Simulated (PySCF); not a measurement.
Gas-phase reaction: SnHCl₃ + 3 F₂ + HCl → SnH₂F₂ + 4 ClF

Computed with PySCF and rigid-rotor harmonic-oscillator thermochemistry at 1 bar. † marks an energy on the PBE0/def2-TZVP geometry and frequencies; other levels use their own. MP2 and CCSD(T) freeze the core. All species are closed-shell singlets. B3LYP is the form with VWN-RPA correlation. Sn: scalar-relativistic def2 core potential, no spin-orbit coupling. SnHCl₃, SnH₂F₂: computed as isolated molecules; such fragments, hydroxides, amides, oligomers or adducts are transient or little studied in the gas. MP2 isn't extrapolated to the basis-set limit. CCSD(T) isn't extrapolated to the basis-set limit.

```
level                ΔH°(298 K), kJ
-------------------  --------------
B3LYP/def2-TZVP†               -296
CCSD(T)/def2-SVP†              -171
CCSD(T)/def2-TZVPP†            -249
HF/def2-TZVP†                   [?]
M06-2X/def2-TZVP†               [?]
MP2/def2-SVP†                   [?]
PBE/def2-SVP                   -163
PBE0/def2-SVP†                 -163
r2SCAN/def2-TZVP†              -248
ωB97M-V/def2-TZVP†              [?]
```

Q: Fill in the missing entries.

A: 
- HF/def2-TZVP†, ΔH°(298 K), kJ: -319
- M06-2X/def2-TZVP†, ΔH°(298 K), kJ: -308
- MP2/def2-SVP†, ΔH°(298 K), kJ: -197
- ωB97M-V/def2-TZVP†, ΔH°(298 K), kJ: -282
